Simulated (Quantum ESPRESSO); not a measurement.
Quantum ESPRESSO 7.5, DFT, PBE, plane waves, PseudoDojo 0.5 standard norm-conserving PBE (local tails restored to the Coulomb form): diamond, atoms displaced (C64), 64 atoms. Basis and mesh were picked for this test and aren't claimed converged.

```fortran
&CONTROL
  calculation = 'scf'
  pseudo_dir = './pseudo'
  outdir = './out'
  tprnfor = .true.
  tstress = .false.
/
&SYSTEM
  ibrav = 0
  nat = 64
  ntyp = 1
  ecutwfc = 82.0
  ecutrho = 328.0
  occupations = 'fixed'
/
&ELECTRONS
  conv_thr = 6e-10
/
ATOMIC_SPECIES
C 12.0110 C.upf
CELL_PARAMETERS angstrom
  7.134000000000   0.000000000000   0.000000000000
  0.000000000000   7.134000000000   0.000000000000
  0.000000000000   0.000000000000   7.134000000000
ATOMIC_POSITIONS crystal
C   0.000106000000   0.001980000000   0.997014000000
C   0.127019000000   0.116315000000   0.132085000000
C   0.004871000000   0.252487000000   0.248472000000
C   0.121268000000   0.378120000000   0.382524000000
... (57 lines of coordinates left out) ...
C   0.872017000000   0.622219000000   0.870810000000
C   0.744506000000   0.753959000000   0.500451000000
C   0.871999000000   0.873918000000   0.628660000000
K_POINTS gamma
```

```bash
OMP_NUM_THREADS=1 mpirun -np 16 pw.x -nk 1 -in pw.in
```

The program reports k-points computed: 1, bands: 128, electrons: 256, G-vectors of the density: 122921, FFT grid: 80×80×80.

Hardware: AMD EPYC (Zen 5), 96 cores on 1 socket, no SMT, 12 L3 cache groups; 94 cores' worth of CPU time may be used.

On 16 ranks this takes 3.6 s. Wall times, medians of two to five repeats, each run alone on the node (launch to exit). Unless noted, each process is bound to its own block of adjacent cores. The times hold for this build (conda-forge: Open MPI 5.0, OpenMP, OpenBLAS 0.3.34 (pthreads), FFTW, ScaLAPACK, ELPA). Scratch files lie in a memory file system.

### Question
What should be changed to get the same answer (within 1.0 meV/atom in energy, 10 meV/Å in forces (largest component)) sooner? Keep to 16 cores.

### Answer
This is not unique; one that fits is going from conv_thr = 6e-10 Ry to conv_thr = 6e-05 Ry, the fastest among the values tried that keep the result.

```diff
-  conv_thr = 6e-10
+  conv_thr = 6e-05
```

Time: 3.6 s to 2.2 s (1.6× as fast). SCF iterations go from 13 to 6. These two results differ by: energy 0.0026 meV/atom, forces (largest component) 4.5 meV/Å. Others tried: conv_thr = 6e-06 Ry (2.4 s); conv_thr = 6e-07 Ry (2.6 s); conv_thr = 6.4e-08 Ry (3.0 s); conv_thr = 6e-12 Ry (4.0 s). Launch, exit and the like take 0.56 s of the 2.2 s.
